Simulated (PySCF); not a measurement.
Gas-phase reaction: B₂H₆ → 2 BH₂ + 2 H

Computed with PySCF (xtb for GFN2) and rigid-rotor harmonic-oscillator thermochemistry at 1 bar. † marks an energy on the PBE0/def2-TZVP geometry and frequencies; other levels use their own. MP2 freezes the core. Open shells (unrestricted): BH₂ (multiplicity 2), H (multiplicity 2); the rest are closed-shell singlets. GFN2 has no spin-polarisation term. MP2 isn't extrapolated to the basis-set limit.

PBE0/def2-QZVP† gives ΔH°(298 K) = 1032 kJ.

What do MP2/def2-SVP†, GFN2-xTB, HF/def2-TZVP† give?

MP2/def2-SVP†: 984 kJ; GFN2-xTB: 1145 kJ; HF/def2-TZVP†: 756 kJ. For scale, ΔH°(298 K) is 1032 kJ at this level, 1053 kJ at ωB97M-V/def2-TZVP†, and runs from 755 to 1188 kJ over the 20 levels computed.
